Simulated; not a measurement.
Input (RI-MP2/aug-cc-pVTZ):
A basis named .json is the Basis Set Exchange file of that set.

Input for the program:
```yaml
crystal:
  periodic: [false, false, false]
  atoms:
    - {symbol: B, position_ang: [-0.65915023, 0.05366372, -0.02839720]}
    - {symbol: C, position_ang: [-2.15970650, 0.17582923, -0.09304346]}
    - {symbol: Br, position_ang: [0.44894422, 1.62735313, -0.08196048]}
    - {symbol: Br, position_ang: [0.17164014, -1.67787707, 0.10869621]}
    - {symbol: H, position_ang: [-2.65662284, 1.13562907, -0.17042284]}
    - {symbol: H, position_ang: [-2.80983961, -0.69058532, -0.06508071]}
basis:
  gaussian:
    orbitals: aug-cc-pVTZ
    fitting: {mean_field: def2-universal-jkfit, correlation: aug-cc-pVTZ-RIFIT.json}
magnetization: {spin_polarized: true, initial_magnetization: 1}
correlation: {method: mp2, electrons: outside_noble_gas}
```

Output:

```
Functional definition: HF
integrals: 0.43 GiB planned
718 factors; integrals over basis functions are off by at most 9.1e-1 eV
686 factors; integrals over basis functions are off by at most 1.3e2 eV
mean field: 1.57 GiB planned
mean field evaluation 1: about -141734.2018 eV, gradient 1.6e1 eV
mean field evaluation 2: about -141735.8986 eV, gradient 5.9e0 eV
mean field evaluation 4: about -141736.1986 eV, gradient 5.4e-1 eV
mean field evaluation 8: about -141731.5023 eV, gradient 3.0e0 eV
mean field -141736.20688509 eV, -5208.7095307755 hartree, gradient 9.7e-7 eV, S^2 0.759023; 1 other end points of the search recorded, 0 dependent functions left out
30 core orbitals not correlated
reference -141736.20688509 eV, -5208.7095307755 hartree; 12, 11 occupied and 214, 215 virtual orbitals, 686 factors
second order -15.43208070 eV of doubles, -0.00000000 eV of singles
Total energy: -141751.63896579 eV, -5209.2766492810 hartree
```

It need not be the lowest isomer of its formula.
